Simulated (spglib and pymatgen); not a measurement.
## Mn3H2O6: a form to analyse

Space group C2/m (No. 12); a = 14.7476 Å, b = 2.8872 Å, c = 4.5809 Å, α = 90.00°, β = 90.35°, γ = 90.00°

```tsv
atom	site	symmetry	x	y	z
Mn	2c	2/m	0.5000	0.5000	0.5000
Mn	4i	m	0.3551	0.0000	0.0276
H	4i	m	0.1814	0.0000	0.4046
O	4i	m	0.0449	0.5000	0.2748
O	4i	m	0.1141	0.0000	0.7198
O	4i	m	0.2046	0.0000	0.2016
```

### Question
Which reflections appear in the electron diffraction pattern down [101]?

### Answer
one of each Friedel pair, out to 0.91 1/Å (kinematic intensities, thin crystal, no double diffraction; above 0.5 % of the strongest):

| hkl | g (1/Å) | d (Å) | I (%) |
|---|---|---|---|
| 1 1 -1 | 0.415 | 2.411 | 28 |
| 1 -1 -1 | 0.415 | 2.411 | 28 |
| 020 | 0.693 | 1.444 | 100 |
| 3 1 -3 | 0.767 | 1.303 | 14 |
| 3 -1 -3 | 0.767 | 1.303 | 14 |
| 4 0 -4 | 0.913 | 1.096 | 2.2 |

Structure: Materials Project mp-1004758, relaxed with DFT. Analysis: spglib and pymatgen, 0.01 Å.
